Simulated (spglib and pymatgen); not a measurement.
## BaSi9Rh2: a form to analyse

```yaml
crystal:
  lattice:
    - [3.13152, -10.76906, 0.00000]
    - [3.13152, 10.76906, 0.00000]
    - [-0.03159, 0.00000, 6.27837]
  atoms:
    - { symbol: Ba, position: [0.31310, 0.68690, 0.25000] }
    - { symbol: Ba, position: [0.68690, 0.31310, 0.75000] }
    - { symbol: Si, position: [0.83950, 0.16010, 0.47590] }
    - { symbol: Si, position: [0.16050, 0.83990, 0.52410] }
    - { symbol: Si, position: [0.83990, 0.16050, 0.02410] }
    - { symbol: Si, position: [0.16010, 0.83950, 0.97590] }
    - { symbol: Si, position: [0.43220, 0.11400, 0.24710] }
    - { symbol: Si, position: [0.56780, 0.88600, 0.75290] }
    - { symbol: Si, position: [0.88600, 0.56780, 0.25290] }
    - { symbol: Si, position: [0.11400, 0.43220, 0.74710] }
    - { symbol: Si, position: [0.17290, 0.08390, 0.38900] }
    - { symbol: Si, position: [0.82710, 0.91610, 0.61100] }
    - { symbol: Si, position: [0.91610, 0.82710, 0.11100] }
    - { symbol: Si, position: [0.08390, 0.17290, 0.88900] }
    - { symbol: Si, position: [0.58350, 0.67210, 0.11140] }
    - { symbol: Si, position: [0.41650, 0.32790, 0.88860] }
    - { symbol: Si, position: [0.32790, 0.41650, 0.38860] }
    - { symbol: Si, position: [0.67210, 0.58350, 0.61140] }
    - { symbol: Si, position: [0.74950, 0.25050, 0.25000] }
    - { symbol: Si, position: [0.25050, 0.74950, 0.75000] }
    - { symbol: Rh, position: [0.93040, 0.06960, 0.25000] }
    - { symbol: Rh, position: [0.06960, 0.93040, 0.75000] }
    - { symbol: Rh, position: [0.56820, 0.43180, 0.25000] }
    - { symbol: Rh, position: [0.43180, 0.56820, 0.75000] }
```

### Question
Give the reciprocal lattice vectors (with 2π) and the volume of the Brillouin zone.

### Answer
rows in 1/Å:
```
 1.0032  -0.2917   0.0050
 1.0032   0.2917   0.0050
 0.0000   0.0000   1.0008
```

Zone volume 0.5858 Å⁻³.

### Question
Reduce the Γ-centred 8×8×8 Monkhorst–Pack mesh by symmetry and time reversal: how many points are left?

### Answer
150 of 512.

Coordinates from mp-1190822 of the Materials Project (computed, not measured). By spglib and pymatgen, symprec 0.01 Å.
